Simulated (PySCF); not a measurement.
Gas-phase reaction: WF6 + NH2 → WF4NH + HF + F

Energies from PySCF (xtb for GFN2), thermal terms from the rigid-rotor harmonic-oscillator model, ideal gas at 1 bar. † marks an energy on the PBE0/def2-TZVP geometry and frequencies; other levels use their own. MP2 and CCSD(T) freeze the core. Open shells (unrestricted): NH2 (multiplicity 2), F (multiplicity 2, electronic degeneracy 6); the rest are closed-shell singlets. GFN2 has no spin-polarisation term. Spin-orbit splitting is ignored; it lowers the true energy and changes the entropy of F. B3LYP is the form with VWN-RPA correlation. W: scalar-relativistic def2 core potential, no spin-orbit coupling. WF4NH: computed as isolated molecules; such fragments, hydroxides, amides, oligomers or adducts are transient or little studied in the gas. MP2 isn't extrapolated to the basis-set limit; its ΔH°(298 K) is 194.4 kJ in def2-SVP and 195.3 kJ in def2-TZVPP. CCSD(T) isn't extrapolated to the basis-set limit. The harmonic model lacks anharmonicity and excited electronic states, which grow with temperature; levels with a mode under 35 cm⁻¹ are left out. Soft modes under 120 cm⁻¹ make the harmonic entropy rough for WF4NH. Warning, large T1 diagnostic: WF6 (CCSD(T)/def2-SVP†).

```json
[
 {"level": "B3LYP/def2-TZVP†", "ΔE electronic, kJ": "250", "ΔH°(298 K), kJ": "250", "ΔS°(298 K), J/K": "134", "ΔG°(2000 K), kJ": "-26"},
 {"level": "BLYP/def2-TZVP†", "ΔE electronic, kJ": "270", "ΔH°(298 K), kJ": "270", "ΔS°(298 K), J/K": "134", "ΔG°(2000 K), kJ": "-6"},
 {"level": "CCSD(T)/def2-SVP†", "ΔE electronic, kJ": "206", "ΔH°(298 K), kJ": "207", "ΔS°(298 K), J/K": "134", "ΔG°(2000 K), kJ": "-69"},
 {"level": "GFN2-xTB", "ΔE electronic, kJ": "480", "ΔH°(298 K), kJ": "481", "ΔS°(298 K), J/K": "125", "ΔG°(2000 K), kJ": "231"},
 {"level": "HF/def2-TZVP†", "ΔE electronic, kJ": "175", "ΔH°(298 K), kJ": "175", "ΔS°(298 K), J/K": "134", "ΔG°(2000 K), kJ": "-101"},
 {"level": "MP2/def2-TZVPP†", "ΔE electronic, kJ": "195", "ΔH°(298 K), kJ": "195", "ΔS°(298 K), J/K": "134", "ΔG°(2000 K), kJ": "-81"},
 {"level": "PBE/def2-SVP", "ΔE electronic, kJ": "303", "ΔH°(298 K), kJ": "304", "ΔS°(298 K), J/K": "131", "ΔG°(2000 K), kJ": "35"},
 {"level": "PBE0/def2-QZVP†", "ΔE electronic, kJ": "244", "ΔH°(298 K), kJ": "245", "ΔS°(298 K), J/K": "134", "ΔG°(2000 K), kJ": "-31"},
 {"level": "PBE0/def2-SVP†", "ΔE electronic, kJ": "252", "ΔH°(298 K), kJ": "252", "ΔS°(298 K), J/K": "134", "ΔG°(2000 K), kJ": "-24"},
 {"level": "LDA/def2-TZVP†", "ΔE electronic, kJ": "324", "ΔH°(298 K), kJ": "324", "ΔS°(298 K), J/K": "134", "ΔG°(2000 K), kJ": "48"},
 {"level": "ωB97X-V/def2-TZVP†", "ΔE electronic, kJ": "256", "ΔH°(298 K), kJ": "256", "ΔS°(298 K), J/K": "134", "ΔG°(2000 K), kJ": "-20"}
]
```
ΔH° is lowest at HF/def2-TZVP† and highest at GFN2-xTB. No reference value is set beside these.
